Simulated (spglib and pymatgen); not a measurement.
This cell was written in a non-standard basis with a shifted origin.

```
CELL_PARAMETERS angstrom
      6.18829    -6.18829     0.00000
      0.00000    -6.18829    -6.18829
      6.18829     6.18829     0.00000
ATOMIC_POSITIONS crystal
  Al 0.83424 0.55403 0.69918
  Al 0.83424 0.55403 0.04742
  Al 0.05145 0.11961 0.91639
  Al 0.83424 0.20579 0.69918
  Al 0.50836 0.20579 0.37330
  Al 0.16012 0.55403 0.37330
  Al 0.05145 0.11961 0.39579
  Al 0.29115 0.64021 0.67669
  Al 0.29115 0.11961 0.15609
  Al 0.18248 0.20579 0.69918
  Al 0.53085 0.64021 0.91639
  Al 0.50836 0.55403 0.37330
  Al 0.81175 0.11961 0.15609
  Al 0.50836 0.20579 0.02506
  Al 0.29115 0.64021 0.15609
  Al 0.05145 0.64021 0.91639
  Rh 0.67130 0.87991 0.03624
  Rh 0.67130 0.37991 0.53624
  Rh 0.17130 0.37991 0.03624
  Rh 0.17130 0.37991 0.53624
  Rh 0.17130 0.87991 0.03624
  Rh 0.67130 0.37991 0.03624
  Rh 0.17130 0.87991 0.53624
  Zr 0.48143 0.87991 0.34637
  Zr 0.48143 0.25965 0.72611
  Zr 0.86117 0.50017 0.34637
  Zr 0.86117 0.87991 0.72611
  Zr 0.86117 0.87991 0.34637
  Zr 0.48143 0.87991 0.72611
```

### Question
Determine the space group and list the independent atoms.

### Answer
Cubic, point group m-3m, Pearson symbol cF116; the primitive cell holds 29 atoms. Sites, in one of the equivalent choices of origin:

Space group Fm-3m (No. 225); a = 12.3766 Å, b = 12.3766 Å, c = 12.3766 Å, α = 90.00°, β = 90.00°, γ = 90.00°

```json
[
 {"atom": "Zr", "site": "24e", "symmetry": "4m.m", "x": "0.0000", "y": "0.0000", "z": "0.3101"},
 {"atom": "Al", "site": "32f", "symmetry": ".3m", "x": "0.8801", "y": "0.8801", "z": "0.8801"},
 {"atom": "Al", "site": "32f", "symmetry": ".3m", "x": "0.3371", "y": "0.3371", "z": "0.3371"},
 {"atom": "Rh", "site": "4a", "symmetry": "m-3m", "x": "0.0000", "y": "0.0000", "z": "0.0000"},
 {"atom": "Rh", "site": "24d", "symmetry": "m.mm", "x": "0.0000", "y": "0.2500", "z": "0.2500"}
]
```

The structure is the DFT-relaxed one (GGA, GGA+U or r2SCAN) of Materials Project entry mp-1192673. Worked out with spglib and pymatgen to 0.01 Å.
